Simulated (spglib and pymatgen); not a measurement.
Space group I4mm (No. 107); a = b = 4.320 Å, c = 9.595 Å, α = β = γ = 90.00°

```json
[
 {"atom": "Sm", "site": "2a", "symmetry": "4mm", "x": "0.0000", "y": "0.0000", "z": "0.5765"},
 {"atom": "Si", "site": "4b", "symmetry": "2mm.", "x": "0.0000", "y": "0.5000", "z": "0.3404"},
 {"atom": "Si", "site": "2a", "symmetry": "4mm", "x": "0.0000", "y": "0.0000", "z": "0.9761"},
 {"atom": "Pt", "site": "2a", "symmetry": "4mm", "x": "0.0000", "y": "0.0000", "z": "0.2244"}
]
```

Task: List the strongest reflections for Cu Kα radiation (λ = 1.54184 Å).

Result: Simulated powder pattern, Cu Kα, λ = 1.54184 Å (kinematic, ideal powder, no thermal factors, no anomalous dispersion; the 30 strongest lines at most, above 1 %, up to 2θ = 90°):

```json
[
 {"2θ (°)": "18.49", "I/Imax (%)": "23", "hkl": "(002)"},
 {"2θ (°)": "22.57", "I/Imax (%)": "48", "hkl": "(101)"},
 {"2θ (°)": "29.23", "I/Imax (%)": "66", "hkl": "(110)"},
 {"2θ (°)": "34.82", "I/Imax (%)": "46", "hkl": "(112)"},
 {"2θ (°)": "34.90", "I/Imax (%)": "100", "hkl": "(103)"},
 {"2θ (°)": "37.49", "I/Imax (%)": "1.9", "hkl": "(004)"},
 {"2θ (°)": "41.82", "I/Imax (%)": "47", "hkl": "(200)"},
 {"2θ (°)": "46.08", "I/Imax (%)": "9.8", "hkl": "(202)"},
 {"2θ (°)": "48.04", "I/Imax (%)": "14", "hkl": "(211)"},
 {"2θ (°)": "48.24", "I/Imax (%)": "9.7", "hkl": "(114)"},
 {"2θ (°)": "52.15", "I/Imax (%)": "20", "hkl": "(105)"},
 {"2θ (°)": "55.57", "I/Imax (%)": "53", "hkl": "(213)"},
 {"2θ (°)": "57.40", "I/Imax (%)": "2.2", "hkl": "(204)"},
 {"2θ (°)": "57.64", "I/Imax (%)": "3.6", "hkl": "(006)"},
 {"2θ (°)": "60.62", "I/Imax (%)": "16", "hkl": "(220)"},
 {"2θ (°)": "63.97", "I/Imax (%)": "3.8", "hkl": "(222)"},
 {"2θ (°)": "65.55", "I/Imax (%)": "2.8", "hkl": "(301)"},
 {"2θ (°)": "65.93", "I/Imax (%)": "15", "hkl": "(116)"},
 {"2θ (°)": "68.70", "I/Imax (%)": "12", "hkl": "(310)"},
 {"2θ (°)": "68.97", "I/Imax (%)": "17", "hkl": "(215)"},
 {"2θ (°)": "71.85", "I/Imax (%)": "11", "hkl": "(312)"},
 {"2θ (°)": "71.90", "I/Imax (%)": "12", "hkl": "(303)"},
 {"2θ (°)": "73.71", "I/Imax (%)": "7.0", "hkl": "(206)"},
 {"2θ (°)": "80.00", "I/Imax (%)": "2.7", "hkl": "(008)"},
 {"2θ (°)": "80.84", "I/Imax (%)": "3.2", "hkl": "(321)"},
 {"2θ (°)": "80.99", "I/Imax (%)": "4.5", "hkl": "(314)"},
 {"2θ (°)": "84.03", "I/Imax (%)": "5.3", "hkl": "(305)"},
 {"2θ (°)": "86.79", "I/Imax (%)": "16", "hkl": "(323)"},
 {"2θ (°)": "87.34", "I/Imax (%)": "4.4", "hkl": "(118)"},
 {"2θ (°)": "88.52", "I/Imax (%)": "4.6", "hkl": "(226)"}
]
```

The structure is the DFT-relaxed one (GGA, GGA+U or r2SCAN) of Materials Project entry mp-1207214. Analysis: spglib and pymatgen, 0.01 Å.
